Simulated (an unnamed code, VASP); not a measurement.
# GaSn: VASP beside the unnamed code, part 2 of 2

Aim: how closely do two programs agree when they are given the same cell, functional and k mesh? The cell is generated by rule, not measured, and may not be a known phase. The structure shown is the end of the unnamed-code relaxation below.

VASP 6.6.1 and the unnamed code.

So far. Step 3 (VASP: single point, PBE, pair 1): The run ends at a pressure of -0.55 GPa.

## 6. VASP: single point, PBE, pair 2 (continued)

Level of this step: PBE; plane waves and PAW (Ga_d, Sn_d); invented cell (VASP).

Numbers of over 12 decimals in the logs are rounded to 6 here.

OUTCAR, selected parts (step 6):

```text
  Total       -0.3459073     -0.3459073     -0.3461060      0.0000000     -0.0000000      0.0000000
  in kB      -10.4493799    -10.4493799    -10.4553833      0.0000000     -0.0000000      0.0000000
  external PRESSURE =     -10.4513810 kB  Pullay stress =       0.0000000 kB

 POSITION                                       TOTAL-FORCE (eV/Angst)
 -----------------------------------------------------------------------------------
      0.00000      0.00000      0.00000        -0.000000     -0.000000      0.000000
      0.00000      2.46771      1.67614         0.000000      0.000000      0.000000
 -----------------------------------------------------------------------------------
    total drift:                                0.000000     -0.000000     -0.000000

  FREE ENERGIE OF THE ION-ELECTRON SYSTEM (eV)
  ---------------------------------------------------
  free  energy   TOTEN  =        -6.5534679607 eV

  energy  without entropy=       -6.5520970449  energy(sigma->0) =       -6.55301099

[... 1 part as in an earlier step ...]

[... 2 further parts left out ...]
[key lines of the parts left out:]
E-fermi :   5.4836
```

The run ends at a pressure of -1.05 GPa.

## 7. Side by side

Compared:

```csv
quantity,unnamed code,VASP,difference
pressure (GPa),-1.05,-1.05,-0.01
```

## 8. The unnamed code: relaxation, PBE

This run makes the geometry at which the two programs are then compared. The cell compared in this pair holds 54.07 Å³, against 53.04 Å³ for the pair before.

The structure compared here is the end of the unnamed-code relaxation.

The input, input.yaml:

```yaml
crystal:
  lattice:
    - [4.2767889589, -2.9332e-06, 0.0]
    - [-2.1383919393, 3.7038093517, 0.0]
    - [0.0, 0.0, 3.4132303066]
  atoms:
    - { symbol: Ga, position: [0.0, 0.0, 0.0] }
    - { symbol: Sn, position: [0.3333333333, 0.6666666667, 0.5] }
kpoints:
  mp_grid: { grid: [12, 12, 12] }
hamiltonian:
  xc: pbe
scf:
  occupations: { method: methfessel_paxton, width: 0.2 }
output:
  forces: true
  stress: true
  eigenvalues: true
relax:
  adjacent_minimum: "off"
  f_tol: 0.001
  max_steps: 60
  cell: { stress_tol: 0.01, fix: [volume] }
```

Command:

```console
$ dft run input.yaml --threads 4 --pin off --max-ram 8192MiB --backend cpu --events-out ev --progress --plain --runs-dir out
```

The program printed:

```text
[...]
Crystal: 2 atoms, lattice volume = 54.067 Å³
Basis set: ecut = 420 eV, 1061 PW (Γ), exchange–correlation on 60×60×48 points (8 copies of the dense FFT grid, shifted against one another)
Bands: 18, of which v1, the nominal top of the filled ones, is band 14 counted from 1 (13 counted from 0)
Symmetry: 12 space group operations
[...]
k-point 132: bands = [... 10 lower, 3.0038, 4.1233, 4.8982, 5.3979, 8.0112, 8.6183, 15.5224, 15.5902]
--- Relaxed structure (4 steps of the walk, 4 accepted, 1 SCFs on fresh bases) ---
[...]
cell:  # Å, volume = 54.0669 Å³
    - [4.331029, -2.9703560927880057e-6, 0]
    - [-2.165512, 3.750783, -8.58346734074037e-19]
    - [0, -7.910059099051778e-19, 3.328273]
  atoms:
    - { symbol: Ga, position: [0, -2.775557561562891e-17, 0] }
    - { symbol: Sn, position: [0.333333, 0.666667, 0.5] }
[key lines of the parts left out:]
SCF converged after 7 iterations
Free energy (F): -9807.021827 eV
Fermi energy:    8.185982 eV
P = ⅓ Tr σ = -1.5512 GPa (-15.512 kbar)
```

Elapsed: 17 s, on 4 threads of Arm Neoverse V2, shared host; peak memory 0.49 GiB.

## 9. VASP: single point, PBE, pair 3

The same cell, functional, mesh and smearing now go to VASP, with its own data sets.

The input, INCAR:

```
SYSTEM = GaSn
PREC = Accurate
ENCUT = 500
EDIFF = 1E-06
NELM = 120
ISMEAR = 1
SIGMA = 0.2
LREAL = .FALSE.
ALGO = Normal
GGA = PE
NBANDS = 19
LORBIT = 11
LWAVE = .FALSE.
LCHARG = .FALSE.
ISIF = 2
LASPH = .TRUE.
GGA_COMPAT = .FALSE.
KPAR = 2
```

The input, POSCAR:

```
GaSn
1.0
    4.3310294104     -0.0000029704      0.0000000000
   -2.1655121328      3.7507829792      0.0000000000
    0.0000000000      0.0000000000      3.3282731991
Ga Sn
1 1
Direct
    0.0000000000      0.0000000000      0.0000000000
    0.3333333333      0.6666666667      0.5000000000
```

The input, KPOINTS:

```
Automatic mesh
0
Gamma
12 12 12
0 0 0
```

Potentials, in the order of the species: Ga_d and Sn_d (PBE family, release 64).

Command:

```console
$ mpirun -np 2 vasp_std
```

The program printed:

```text
[... set-up lines as in an earlier step ...]
 entering main loop
       N       E                     dE             d eps       ncg     rms          rms(c)
DAV:   1     0.164823859222E+03    0.16482E+03   -0.13954E+04  5177   0.220E+03
DAV:   2     0.950302858785E+01   -0.15532E+03   -0.15299E+03  5104   0.409E+02
DAV:   3    -0.614909951246E+01   -0.15652E+02   -0.15569E+02  5733   0.123E+02
DAV:   4    -0.656242564087E+01   -0.41333E+00   -0.41303E+00  5749   0.214E+01
[...]
DAV:   9    -0.654521314188E+01   -0.88470E-04   -0.24187E-04  6716   0.175E-01    0.188E-02
DAV:  10    -0.654522781111E+01   -0.14669E-04   -0.24743E-05  5653   0.430E-02    0.361E-03
DAV:  11    -0.654522846344E+01   -0.65233E-06   -0.33296E-06  4785   0.221E-02
   1 F= -.65452285E+01 E0= -.65447334E+01  d E =-.148519E-02
```

Hardware: 2 MPI ranks of Intel Xeon Platinum 8488C (Sapphire Rapids), shared host.

OUTCAR, selected parts (step 9):

```text
  Total       -0.5201031     -0.5201031     -0.5200697      0.0000000     -0.0000000      0.0000000
  in kB      -15.4123240    -15.4123240    -15.4113353      0.0000000     -0.0000000      0.0000000
  external PRESSURE =     -15.4119944 kB  Pullay stress =       0.0000000 kB

 POSITION                                       TOTAL-FORCE (eV/Angst)
 -----------------------------------------------------------------------------------
      0.00000      0.00000      0.00000         0.000000     -0.000000      0.000000
      0.00000      2.50052      1.66414        -0.000000      0.000000      0.000000
 -----------------------------------------------------------------------------------
    total drift:                                0.000000     -0.000000     -0.000000

  FREE ENERGIE OF THE ION-ELECTRON SYSTEM (eV)
  ---------------------------------------------------
  free  energy   TOTEN  =        -6.5452284634 eV

  energy  without entropy=       -6.5437432735  energy(sigma->0) =       -6.54473340

[... 1 part as in an earlier step ...]

[... 2 further parts left out ...]
[key lines of the parts left out:]
E-fermi :   5.3390
```

The run ends at a pressure of -1.54 GPa.

## 10. Comparison

Compared:

```csv
quantity,unnamed code,VASP,difference
pressure (GPa),-1.55,-1.54,-0.01
```

## 11. What came out

| Property | Result |
| --- | --- |
| difference in pressure (single point, PBE, pair 1) | -0.010 GPa |
| difference in pressure (single point, PBE, pair 2) | -0.0091 GPa |
| difference in pressure (single point, PBE, pair 3) | -0.0100 GPa |

In words: The difference in pressure is -0.010 GPa (single point, PBE, pair 1), within the 1 GPa picked in this series as the mark of a large difference. 2 further pairs of this series are not shown here. How closely two codes agree says nothing of how well the functional describes the real material.

[Lines on the potential files, build, host, timing and source positions are cut from VASP's logs without a mark.]

[Logs are printed without paths, hosts, clocks, repeated set-up lines and the standing remarks that a program may print on its own settings, such as how far it seeks lower states.]

[Hosts, paths, dates, database ids (printed as entryN), source tags and the programs' standing remarks are cut or masked in the printed files.]

[VASP runs that did not converge can be left out without a line of their own.]
